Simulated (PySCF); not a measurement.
Gas-phase reaction: AlCH₃ + C₄H₈ (cyclic) = Al(CH₃)₃ + C₂H₂ (acetylene)

Method: PySCF energies plus ideal-gas RRHO corrections (1 bar). † marks an energy on the PBE0/def2-TZVP geometry and frequencies; other levels use their own. 6-31G* has spherical d functions here. All species are closed-shell singlets. Methyl groups turn as free rotors in Al(CH₃)₃. AlCH₃: computed as isolated molecules; such fragments, hydroxides, amides, oligomers or adducts are transient or little studied in the gas. The harmonic model lacks anharmonicity and excited electronic states, which grow with temperature; levels with a mode under 35 cm⁻¹ are left out.

ΔH° and ΔS° at 298 K: BLYP/def2-TZVP† -57 kJ, 45 J/K; HF/6-31G* 3 kJ, 43 J/K; HF/def2-TZVP† -38 kJ, 45 J/K; PBE/def2-SVP 16 kJ, 44 J/K.

With the heat capacities included, give log10 K (1 bar) at 500, 600, 1200, 1800, 2500 K from BLYP/def2-TZVP†, HF/6-31G*, HF/def2-TZVP†, PBE/def2-SVP.


```json
[
 {"T (K)": "500", "BLYP/def2-TZVP†": "8.5", "HF/6-31G*": "2.1", "HF/def2-TZVP†": "6.5", "PBE/def2-SVP": "0.8"},
 {"T (K)": "600", "BLYP/def2-TZVP†": "7.6", "HF/6-31G*": "2.3", "HF/def2-TZVP†": "5.9", "PBE/def2-SVP": "1.2"},
 {"T (K)": "1200", "BLYP/def2-TZVP†": "5.5", "HF/6-31G*": "2.8", "HF/def2-TZVP†": "4.7", "PBE/def2-SVP": "2.3"},
 {"T (K)": "1800", "BLYP/def2-TZVP†": "4.8", "HF/6-31G*": "3.0", "HF/def2-TZVP†": "4.3", "PBE/def2-SVP": "2.6"},
 {"T (K)": "2500", "BLYP/def2-TZVP†": "4.4", "HF/6-31G*": "3.1", "HF/def2-TZVP†": "4.0", "PBE/def2-SVP": "2.8"}
]
```
